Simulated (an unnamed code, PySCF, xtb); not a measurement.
Homolysis of single bonds, series HS-X. Gas-phase values, no solvent. One relaxed conformer stands for each flexible species; it need not be the lowest. Strings in code marks are SMILES.

Quantity: homolytic bond dissociation enthalpy at 298 K (no spin–orbit term), in kJ/mol. Enthalpy corrections at 298 K come from GFN2-xTB frequencies (xtb).

Level 1: frozen-core CCSD(T)/cc-pVTZ // B3LYP-D3(BJ)/def2-TZVP (unnamed code)
Level 2: PBE-D3(BJ)/def2-TZVP // B3LYP-D3(BJ)/def2-TZVP (PySCF)
Level 3: frozen-core MP2/6-31G* // B3LYP-D3(BJ)/def2-TZVP (PySCF)
Level 4: HF/cc-pVTZ // B3LYP-D3(BJ)/def2-TZVP (unnamed code)

```
species                                                                                        level 2  level 3  level 4
---------------------------------------------------------------------------------------------  -------  -------  -------
Si–S bond of `C[Si](C)(C)S` (C–Si–S–H torsion 180°), giving `C[Si](C)C` and `[SH]`               389.4    371.4    277.8
C–O bond of `COS` (C–O–S–H torsion 82°), giving `[CH3]` and `[O]S`                               208.5    260.5    132.1
C–S bond of `CS`, giving `[CH3]` and `[SH]`                                                      323.5    301.5    176.3
C–C bond of `CC(C)S` (C–C–S–H torsion 56°), giving `C[CH]S` (C–C–S–H torsion 24°) and `[CH3]`    337.1    368.0    226.7
C–S bond of `CCS` (C–C–S–H torsion 62°), giving `[CH2]C` and `[SH]`                              315.6    304.5    173.0
```

### Question
What does level 1 give for each?

### Answer

- Si–S bond of `C[Si](C)(C)S` (C–Si–S–H torsion 180°), giving `C[Si](C)C` and `[SH]`: 381.5
- C–O bond of `COS` (C–O–S–H torsion 82°), giving `[CH3]` and `[O]S`: 227.3
- C–S bond of `CS`, giving `[CH3]` and `[SH]`: 299.4
- C–C bond of `CC(C)S` (C–C–S–H torsion 56°), giving `C[CH]S` (C–C–S–H torsion 24°) and `[CH3]`: 348.5
- C–S bond of `CCS` (C–C–S–H torsion 62°), giving `[CH2]C` and `[SH]`: 299.2
